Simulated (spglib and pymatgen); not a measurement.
# Rb2AgPdF6: a form to analyse

Space group Fm-3m (No. 225); a = b = c = 8.665 Å, α = β = γ = 90.00°

```
atom  site  symmetry       x       y       z
----  ----  --------  ------  ------  ------
Rb      8c      -43m  0.2500  0.2500  0.2500
Ag      4b      m-3m  0.5000  0.5000  0.5000
Pd      4a      m-3m  0.0000  0.0000  0.0000
F      24e      4m.m  0.0000  0.0000  0.2391
```

**Question.** Which reflections appear in the electron diffraction pattern down [111]?

**Answer.** one of each Friedel pair, out to 0.65 1/Å (kinematic intensities, thin crystal, no double diffraction; above 0.5 % of the strongest):

```csv
hkl,g (1/Å),d (Å),I (%)
2 0 -2,0.326,3.064,100
2 -2 0,0.326,3.064,100
0 2 -2,0.326,3.064,100
4 -2 -2,0.565,1.769,42
2 2 -4,0.565,1.769,42
2 -4 2,0.565,1.769,42
4 0 -4,0.653,1.532,90
4 -4 0,0.653,1.532,90
0 4 -4,0.653,1.532,90
```

The structure is the DFT-relaxed one (GGA, GGA+U or r2SCAN) of Materials Project entry mp-1110603. (spglib and pymatgen; tolerance 0.01 Å.)
